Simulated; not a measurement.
Gas-phase reaction in SMILES: Cc1cccc(C)n1 [2,6-dimethylpyridine] + H+ -> Cc1cccc(C)[nH+]1
Structures are relaxed separately at B3LYP-D3(BJ)/def2-TZVP. Frequencies are from the program. Unstable Hartree-Fock reference: Cc1cccc(C)n1.

Wanted: proton affinity (enthalpy at 298 K, with B3LYP-D3(BJ) rigid-rotor harmonic-oscillator terms), positive where the reaction releases energy, in kcal/mol. Cores are frozen in the correlated levels unless marked. Spin-orbit coupling is left out. Non-relativistic. CBS marks a two-point X^-3 extrapolation of the correlation energy; Hartree-Fock from the larger set. The bracket is a focal-point correction in the basis named.

```json
[
 {"level": "revPBE-D3(BJ)/def2-TZVPD", "program": "unnamed code + dftd3", "proton affinity (kcal/mol)": "234.3"}
]
```

**Question.** Predict the RI-MP2/CBS(cc-pVTZ,cc-pVQZ)+[CCSD(T)-MP2]/cc-pVTZ result.

**Answer.** 230.2 kcal/mol
